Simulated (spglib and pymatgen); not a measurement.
Simulated powder pattern, Fe Kα, λ = 1.93735 Å (kinematic, ideal powder, no thermal factors, no anomalous dispersion; the 14 strongest lines at most, above 1 %, up to 2θ = 90°):

```csv
2θ (°),I/Imax (%)
20.19,30
38.15,100
38.45,39
38.56,49
38.60,67
45.53,63
47.08,70
52.81,41
53.52,39
56.84,15
57.58,18
60.67,20
62.34,20
67.57,41
```

Task: Which structure gives this pattern?
A) Ba3(CdSb2)2, C2/m (No. 12), a = 18.1367 Å, b = 4.9199 Å, c = 7.8147 Å, α = γ = 90.00°, β = 112.28°
B) EuSbAu, P6₃/mmc (No. 194), a = b = 4.6955 Å, c = 8.4890 Å, α = β = 90.00°, γ = 120.00°
C) Ba(SbAu)2, P2₁/m (No. 11), a = 5.0072 Å, b = 4.8512 Å, c = 11.0524 Å, α = γ = 90.00°, β = 91.03°
D) NdSb2Au, P4/nmm, origin choice 1 (No. 129), a = b = 4.4203 Å, c = 10.4344 Å, α = β = γ = 90.00°

Result: C, Ba(SbAu)2, P2₁/m (No. 11), a = 5.0072 Å, b = 4.8512 Å, c = 11.0524 Å, α = γ = 90.00°, β = 91.03°

Other candidates: Ba3(CdSb2)2, DFT-relaxed, Materials Project mp-571069; NdSb2Au, DFT-relaxed, Materials Project mp-1079312; EuSbAu, DFT-relaxed, Materials Project mp-22475.

The structure is the DFT-relaxed one (GGA, GGA+U or r2SCAN) of Materials Project entry mp-570298. (spglib and pymatgen; tolerance 0.01 Å.)
